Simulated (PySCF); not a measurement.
Gas-phase reaction: SiI₄ + 3 SiH₄ = 4 SiH₃I

Method: PySCF energies plus ideal-gas RRHO corrections (1 bar). † marks an energy on the PBE0/def2-TZVP geometry and frequencies. CCSD(T) freezes the core. All species are closed-shell singlets. I: scalar-relativistic def2 core potential, no spin-orbit coupling. CCSD(T) isn't extrapolated to the basis-set limit.

PBE0/def2-QZVP† gives ΔH°(298 K) = -13 kJ.

Q: What do HF/def2-TZVP†, CCSD(T)/def2-SVP†, ωB97M-V/def2-TZVP† give?

A: HF/def2-TZVP†: -48 kJ; CCSD(T)/def2-SVP†: -4 kJ; ωB97M-V/def2-TZVP†: -2 kJ. For scale, ΔH°(298 K) is -13 kJ at this level, -2 kJ at ωB97M-V/def2-TZVP†, and runs from -141 to 18 kJ over the 17 levels computed.
